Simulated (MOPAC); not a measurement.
MOPAC input (PM6):

```
PM6 PRECISE GNORM=0.05 LET XYZ GEO-OK AUX(PRECISION=9) THREADS=1
C3H8O

O     0.03473276 1    1.37121049 1   -0.15560271 1
C    -0.00200346 1    0.03729429 1    0.36420643 1
H     0.87645921 1    1.77193603 1    0.08647695 1
H     0.00910207 1    0.07921401 1    1.46234454 1
C    -1.31970711 1   -0.56309653 1   -0.08808575 1
C     1.19986002 1   -0.76878590 1   -0.10984398 1
H    -1.35501537 1   -0.61456154 1   -1.17813230 1
H     1.21076781 1   -0.82473828 1   -1.20020714 1
H    -2.15396266 1    0.04997558 1    0.25341600 1
H     2.13534819 1   -0.30892154 1    0.21970999 1
H    -1.44042888 1   -1.57076510 1    0.31269607 1
H     1.17097078 1   -1.78429425 1    0.29085725 1
```

Output:

```
 *******************************************************************************
 **                                                                           **
 **                              MOPAC v23.2.5                                **
 **                                                                           **
 *******************************************************************************
 ** MOPAC's Digital Object Identifier: https://doi.org/10.5281/zenodo.6511958 **
 **                                                                           **
 ** Please cite the open-source release paper for use of this MOPAC version:  **
 ** J. E. Moussa and J. J. P. Stewart (2026)                                  **
 ** MOPAC: An open-source semiempirical molecular orbital program             **
 ** J. Open Source Softw., 11(119), 8025, https://doi.org/10.21105/joss.08025 **
 *******************************************************************************

                              PM6 CALCULATION RESULTS

 *******************************************************************************
 *  PM6        - The PM6 Hamiltonian to be used
 *  GEO-OK     - OVERRIDE INTERATOMIC DISTANCE AND OTHER SAFETY CHECKS
 *  LET        - OVERRIDE SOME SAFETY CHECKS
 *  PRECISE    - TIGHTER CRITERIA TO BE USED
 *  XYZ        - CARTESIAN COORDINATE SYSTEM TO BE USED
 *  GNORM      - EXIT WHEN GRADIENT NORM DROPS BELOW 0.050
 *  AUX        - OUTPUT AUXILIARY INFORMATION
 *******************************************************************************
PM6 PRECISE GNORM=0.05 LET XYZ GEO-OK AUX(PRECISION=9) THREADS=1
 C3H8O

   ATOM   CHEMICAL          X               Y               Z
  NUMBER   SYMBOL      (ANGSTROMS)     (ANGSTROMS)     (ANGSTROMS)

     1       O          0.03473276  *   1.37121049  *  -0.15560271  *
     2       C         -0.00200346  *   0.03729429  *   0.36420643  *
     3       H          0.87645921  *   1.77193603  *   0.08647695  *
     4       H          0.00910207  *   0.07921401  *   1.46234454  *
     5       C         -1.31970711  *  -0.56309653  *  -0.08808575  *
     6       C          1.19986002  *  -0.76878590  *  -0.10984398  *
     7       H         -1.35501537  *  -0.61456154  *  -1.17813230  *
     8       H          1.21076781  *  -0.82473828  *  -1.20020714  *
     9       H         -2.15396266  *   0.04997558  *   0.25341600  *
    10       H          2.13534819  *  -0.30892154  *   0.21970999  *
    11       H         -1.44042888  *  -1.57076510  *   0.31269607  *
    12       H          1.17097078  *  -1.78429425  *   0.29085725  *

          CARTESIAN COORDINATES

    NO.       ATOM           X           Y           Z

     1         O          0.0347      1.3712     -0.1556
     2         C         -0.0020      0.0373      0.3642
     3         H          0.8765      1.7719      0.0865
     4         H          0.0091      0.0792      1.4623
     5         C         -1.3197     -0.5631     -0.0881
     6         C          1.1999     -0.7688     -0.1098
     7         H         -1.3550     -0.6146     -1.1781
     8         H          1.2108     -0.8247     -1.2002
     9         H         -2.1540      0.0500      0.2534
    10         H          2.1353     -0.3089      0.2197
    11         H         -1.4404     -1.5708      0.3127
    12         H          1.1710     -1.7843      0.2909

 General Reference for PM6:
 "Optimization of Parameters for Semiempirical Methods V: Modification of NDDO Approximations
 and Application to 70 Elements", J. J. P. Stewart, J. Mol. Mod., 13, 1173-1213 (2007)
 URL: https://link.springer.com/article/10.1007/s00894-007-0233-4

           Empirical Formula: C3 H8 O  =    12 atoms

      MOLECULAR POINT GROUP   :   C1

      RHF CALCULATION, NO. OF DOUBLY OCCUPIED LEVELS = 13

          Geometry optimization using EF

          DIAGONAL MATRIX USED AS START HESSIAN

 CYCLE:     1  GRAD.:    25.754 HEAT: -63.86089
 CYCLE:     2  GRAD.:    81.050 HEAT: -61.78109
 CYCLE:     3  GRAD.:    51.138 HEAT: -63.39563
 CYCLE:     4  GRAD.:   100.277 HEAT: -59.96414
 CYCLE:     5  GRAD.:    80.698 HEAT: -62.49488
 CYCLE:     6  GRAD.:   128.989 HEAT: -56.18930
 CYCLE:     7  GRAD.:    41.937 HEAT: -63.81107
 CYCLE:     8  GRAD.:   112.346 HEAT: -58.51002
 CYCLE:     9  GRAD.:    54.719 HEAT: -63.70581
 CYCLE:    10  GRAD.:   137.183 HEAT: -54.73700
 CYCLE:    11  GRAD.:    43.563 HEAT: -63.98288
 CYCLE:    12  GRAD.:   153.785 HEAT: -54.08393
 CYCLE:    13  GRAD.:    26.739 HEAT: -64.57608
 CYCLE:    14  GRAD.:   117.273 HEAT: -59.09945
 CYCLE:    15  GRAD.:    13.590 HEAT: -64.78332
 CYCLE:    16  GRAD.:    48.226 HEAT: -63.83131
 CYCLE:    17  GRAD.:     6.972 HEAT: -64.85181
 CYCLE:    18  GRAD.:    28.012 HEAT: -64.53263
 CYCLE:    19  GRAD.:     4.755 HEAT: -64.86654
 CYCLE:    20  GRAD.:    16.500 HEAT: -64.75000
 CYCLE:    21  GRAD.:     2.416 HEAT: -64.87774
 CYCLE:    22  GRAD.:    11.745 HEAT: -64.82838
 CYCLE:    23  GRAD.:     0.781 HEAT: -64.88236
 CYCLE:    24  GRAD.:     0.842 HEAT: -64.88436
 CYCLE:    25  GRAD.:     1.087 HEAT: -64.89046
 CYCLE:    26  GRAD.:     4.714 HEAT: -64.90440
 CYCLE:    27  GRAD.:     0.899 HEAT: -64.91550
 CYCLE:    28  GRAD.:     0.689 HEAT: -64.91927
 CYCLE:    29  GRAD.:     2.448 HEAT: -64.92833
 CYCLE:    30  GRAD.:     0.924 HEAT: -64.93284
 CYCLE:    31  GRAD.:     0.475 HEAT: -64.93584
 CYCLE:    32  GRAD.:     0.374 HEAT: -64.93714
 CYCLE:    33  GRAD.:     0.488 HEAT: -64.93834
 CYCLE:    34  GRAD.:     0.384 HEAT: -64.93929
 CYCLE:    35  GRAD.:     0.268 HEAT: -64.93974
 CYCLE:    36  GRAD.:     0.201 HEAT: -64.93999
 CYCLE:    37  GRAD.:     0.317 HEAT: -64.94038
 CYCLE:    38  GRAD.:     0.421 HEAT: -64.94096
 CYCLE:    39  GRAD.:     0.458 HEAT: -64.94192
 CYCLE:    40  GRAD.:     0.391 HEAT: -64.94261
 CYCLE:    41  GRAD.:     0.683 HEAT: -64.94440
 CYCLE:    42  GRAD.:     0.765 HEAT: -64.94552
 CYCLE:    43  GRAD.:     0.707 HEAT: -64.94611
 CYCLE:    44  GRAD.:     0.309 HEAT: -64.94708
 CYCLE:    45  GRAD.:     0.191 HEAT: -64.94721
 CYCLE:    46  GRAD.:     0.111 HEAT: -64.94728
 CYCLE:    47  GRAD.:     0.093 HEAT: -64.94731
 CYCLE:    48  GRAD.:     0.072 HEAT: -64.94739
 CYCLE:    49  GRAD.:     0.097 HEAT: -64.94745
 CYCLE:    50  GRAD.:     0.274 HEAT: -64.94777
 CYCLE:    51  GRAD.:     0.248 HEAT: -64.94795
 CYCLE:    52  GRAD.:     0.191 HEAT: -64.94827
 CYCLE:    53  GRAD.:     0.067 HEAT: -64.94832
 CYCLE:    54  GRAD.:     0.035 HEAT: -64.94833

     GRADIENT =  0.03536 IS LESS THAN CUTOFF =  0.05000

 -------------------------------------------------------------------------------
 PM6 PRECISE GNORM=0.05 LET XYZ GEO-OK AUX(PRECISION=9) THREADS=1
 C3H8O

     GEOMETRY OPTIMISED USING EIGENVECTOR FOLLOWING (EF).
     SCF FIELD WAS ACHIEVED

                              PM6 CALCULATION
                                                       MOPAC v23.2.5 Linux

          FINAL HEAT OF FORMATION =        -64.94833 KCAL/MOL =    -271.74381 KJ/MOL

          COSMO AREA              =        106.45 SQUARE ANGSTROMS
          COSMO VOLUME            =         91.55 CUBIC ANGSTROMS

          GRADIENT NORM           =          0.03536          =       0.01021 PER ATOM
          IONIZATION POTENTIAL    =         10.365579 EV
          HOMO LUMO ENERGIES (EV) =        -10.366  2.876
          NO. OF FILLED LEVELS    =         13
          MOLECULAR WEIGHT        =         60.0956         POINT GROUP:  C1

          MOLECULAR DIMENSIONS (Angstroms)

            Atom       Atom       Distance
            H    10    H     9     4.33291
            H    11    H     3     3.57619
            H     4    H     8     2.81695

          SCF CALCULATIONS        =         55

   ATOM   CHEMICAL          X               Y               Z
  NUMBER   SYMBOL      (ANGSTROMS)     (ANGSTROMS)     (ANGSTROMS)

     1       O          0.00536783  *   1.36397121  *  -0.12649824  *
     2       C          0.00197903  *   0.01456972  *   0.39728019  *
     3       H          0.89775532  *   1.74637016  *  -0.11230225  *
     4       H          0.02410667  *   0.10755965  *   1.50779118  *
     5       C         -1.32296843  *  -0.56338523  *  -0.08403767  *
     6       C          1.21736313  *  -0.75701105  *  -0.11076728  *
     7       H         -1.34327186  *  -0.66066263  *  -1.17684054  *
     8       H          1.28954255  *  -0.70619043  *  -1.20495006  *
     9       H         -2.15107945  *   0.10893776  *   0.18098310  *
    10       H          2.15393862  *  -0.36730581  *   0.29995082  *
    11       H         -1.52193204  *  -1.54557324  *   0.35278324  *
    12       H          1.15826594  *  -1.81765174  *   0.15882709  *

                             CARTESIAN COORDINATES

   1    O        0.005367835     1.363971209    -0.126498239
   2    C        0.001979030     0.014569716     0.397280187
   3    H        0.897755320     1.746370160    -0.112302255
   4    H        0.024106667     0.107559652     1.507791182
   5    C       -1.322968435    -0.563385230    -0.084037674
   6    C        1.217363135    -0.757011050    -0.110767281
   7    H       -1.343271861    -0.660662627    -1.176840540
   8    H        1.289542546    -0.706190429    -1.204950064
   9    H       -2.151079451     0.108937758     0.180983097
  10    H        2.153938624    -0.367305812     0.299950816
  11    H       -1.521932040    -1.545573241     0.352783238
  12    H        1.158265945    -1.817651736     0.158827088

           Empirical Formula: C3 H8 O  =    12 atoms

      MOLECULAR POINT GROUP   :   C1

                  EIGENVALUES
 -29.80821 -27.13731 -24.56138 -20.85266 -17.64630 -15.85214 -15.16484 -13.66498
 -13.34850 -13.03632 -12.57095 -11.95162 -10.36558   2.87595   3.86523   4.07120
   5.27724   5.50983   5.65967   5.84411   5.89887   5.96869   6.56211   6.86418

              NET ATOMIC CHARGES AND DIPOLE CONTRIBUTIONS

  ATOM NO.   TYPE          CHARGE      No. of ELECS.   s-Pop       p-Pop
    1          O          -0.588359        6.5884     1.81826     4.77010
    2          C           0.281439        3.7186     1.08487     2.63370
    3          H           0.307530        0.6925     0.69247
    4          H           0.094910        0.9051     0.90509
    5          C          -0.525488        4.5255     1.09096     3.43453
    6          C          -0.576310        4.5763     1.09811     3.47820
    7          H           0.170732        0.8293     0.82927
    8          H           0.175197        0.8248     0.82480
    9          H           0.174087        0.8259     0.82591
   10          H           0.159104        0.8409     0.84090
   11          H           0.157206        0.8428     0.84279
   12          H           0.169953        0.8300     0.83005
 DIPOLE           X         Y         Z       TOTAL
 POINT-CHG.     0.921    -1.665     0.732     2.039
 HYBRID         0.395     0.165    -0.212     0.477
 SUM            1.316    -1.501     0.520     2.062

          ATOMIC ORBITAL ELECTRON POPULATIONS

     Atom    s        px        py        pz
    1  O   1.81826   1.46519   1.40444   1.90047
    2  C   1.08487   0.90334   0.74338   0.98697
    3  H   0.69247
    4  H   0.90509
    5  C   1.09096   1.09241   1.15585   1.18627
    6  C   1.09811   1.11745   1.16730   1.19345
    7  H   0.82927
    8  H   0.82480
    9  H   0.82591
   10  H   0.84090
   11  H   0.84279
   12  H   0.83005

 **********************
 *                    *
 * JOB ENDED NORMALLY *
 *                    *
 **********************

 == MOPAC DONE ==
```
